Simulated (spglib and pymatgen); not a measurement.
Space group P-1 (No. 2); a = 7.325 Å, b = 9.311 Å, c = 12.249 Å, α = 89.32°, β = 78.45°, γ = 70.29°

```csv
atom,site,symmetry,x,y,z
K,2i,1,0.7816,0.2143,0.0024
P,2i,1,0.0186,0.5678,0.1795
P,2i,1,0.2875,0.1226,0.8197
P,2i,1,0.1128,0.2368,0.6978
P,2i,1,0.3367,0.3106,0.5694
P,2i,1,0.2057,0.4102,0.2777
P,2i,1,0.0115,0.6601,0.5959
P,2i,1,0.5220,0.7329,0.1838
P,2i,1,0.3109,0.0147,0.4052
P,2i,1,0.3004,0.5388,0.6345
P,2i,1,0.0326,0.1054,0.3421
P,2i,1,0.7554,0.4971,0.1837
P,2i,1,0.6092,0.2294,0.6345
P,2i,1,0.5267,0.0875,0.2796
P,2i,1,0.1216,0.1013,0.1638
P,2i,1,0.3424,0.2054,0.1594
```

Primitive lattice vectors (Å):
```
 7.3254   0.0000   0.0000
 3.1399   8.7653   0.0000
 2.4528  -0.7232  11.9789
```

Q: Compute the reciprocal basis b1, b2, b3 (a_i·b_j = 2π δ_ij).

A: rows in 1/Å:
```
 0.8577  -0.3072  -0.1942
 0.0000   0.7168   0.0433
 0.0000   0.0000   0.5245
```

Zone volume 0.3225 Å⁻³.

Q: Reduce the Γ-centred 4×4×2 Monkhorst–Pack mesh by symmetry and time reversal: how many points are left?

A: 20 of 32.

Structure: Materials Project mp-1211471, relaxed with DFT. By spglib and pymatgen, symprec 0.01 Å.
